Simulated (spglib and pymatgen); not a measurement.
Space group C2/m (No. 12); a = 13.424 Å, b = 5.656 Å, c = 7.284 Å, α = γ = 90.00°, β = 111.46°

```
atom  site  symmetry       x       y       z
----  ----  --------  ------  ------  ------
V       4i         m  0.1657  0.0000  0.6480
Bi      4i         m  0.0129  0.5000  0.2503
Pb      4i         m  0.1577  0.0000  0.1125
O       4g         2  0.0000  0.2631  0.0000
O       4i         m  0.1956  0.5000  0.2859
O       8j         1  0.3656  0.2506  0.2406
O       4i         m  0.1002  0.0000  0.3932
```

Problem. Expand the sites to the full conventional cell.

Solution. 32 atoms, in fractional coordinates:

```json
[
 {"atom": "V", "x": "0.1657", "y": "0.0000", "z": "0.6480"},
 {"atom": "V", "x": "0.3343", "y": "0.5000", "z": "0.3520"},
 {"atom": "V", "x": "0.6657", "y": "0.5000", "z": "0.6480"},
 {"atom": "V", "x": "0.8343", "y": "0.0000", "z": "0.3520"},
 {"atom": "Bi", "x": "0.0129", "y": "0.5000", "z": "0.2503"},
 {"atom": "Bi", "x": "0.4871", "y": "0.0000", "z": "0.7497"},
 {"atom": "Bi", "x": "0.5129", "y": "0.0000", "z": "0.2503"},
 {"atom": "Bi", "x": "0.9871", "y": "0.5000", "z": "0.7497"},
 {"atom": "Pb", "x": "0.1577", "y": "0.0000", "z": "0.1125"},
 {"atom": "Pb", "x": "0.3423", "y": "0.5000", "z": "0.8875"},
 {"atom": "Pb", "x": "0.6577", "y": "0.5000", "z": "0.1125"},
 {"atom": "Pb", "x": "0.8423", "y": "0.0000", "z": "0.8875"},
 {"atom": "O", "x": "0.0000", "y": "0.2631", "z": "0.0000"},
 {"atom": "O", "x": "0.0000", "y": "0.7369", "z": "0.0000"},
 {"atom": "O", "x": "0.5000", "y": "0.2369", "z": "0.0000"},
 {"atom": "O", "x": "0.5000", "y": "0.7631", "z": "0.0000"},
 {"atom": "O", "x": "0.1956", "y": "0.5000", "z": "0.2859"},
 {"atom": "O", "x": "0.3044", "y": "0.0000", "z": "0.7141"},
 {"atom": "O", "x": "0.6956", "y": "0.0000", "z": "0.2859"},
 {"atom": "O", "x": "0.8044", "y": "0.5000", "z": "0.7141"},
 {"atom": "O", "x": "0.1344", "y": "0.2494", "z": "0.7594"},
 {"atom": "O", "x": "0.1344", "y": "0.7506", "z": "0.7594"},
 {"atom": "O", "x": "0.3656", "y": "0.2506", "z": "0.2406"},
 {"atom": "O", "x": "0.3656", "y": "0.7494", "z": "0.2406"},
 {"atom": "O", "x": "0.6344", "y": "0.2506", "z": "0.7594"},
 {"atom": "O", "x": "0.6344", "y": "0.7494", "z": "0.7594"},
 {"atom": "O", "x": "0.8656", "y": "0.2494", "z": "0.2406"},
 {"atom": "O", "x": "0.8656", "y": "0.7506", "z": "0.2406"},
 {"atom": "O", "x": "0.1002", "y": "0.0000", "z": "0.3932"},
 {"atom": "O", "x": "0.3998", "y": "0.5000", "z": "0.6068"},
 {"atom": "O", "x": "0.6002", "y": "0.5000", "z": "0.3932"},
 {"atom": "O", "x": "0.8998", "y": "0.0000", "z": "0.6068"}
]
```

Coordinates from mp-23637 of the Materials Project (computed, not measured). Analysis: spglib and pymatgen, 0.01 Å.
